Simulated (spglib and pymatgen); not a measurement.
The cell below is in an arbitrary setting: basis, origin, orientation and order of atoms are not standard.

```xyz
3
Lattice="3.5937 0.0000 3.5937 3.5937 3.5937 7.1874 -3.5937 0.0000 3.5937" Properties=species:S:1:pos:R:3 pbc="T T T"
Ca     0.8416     0.7611     3.3368
Ca     0.8416     0.7611     6.9305
Ge    -0.9553     2.5580     8.7274
```

Task: Reduce this cell to its standard setting and name the space group.

Result: Cubic, point group m-3m, Pearson symbol cF12, anti-fluorite structure; the primitive cell holds 3 atoms. Sites, in one of the equivalent choices of origin:

Space group Fm-3m (No. 225); a = b = c = 7.187 Å, α = β = γ = 90.00°

```json
[
 {"atom": "Ca", "site": "8c", "symmetry": "-43m", "x": "0.2500", "y": "0.2500", "z": "0.2500"},
 {"atom": "Ge", "site": "4a", "symmetry": "m-3m", "x": "0.0000", "y": "0.0000", "z": "0.0000"}
]
```

Structure: Materials Project mp-1009755, relaxed with DFT. (spglib and pymatgen; tolerance 0.01 Å.)
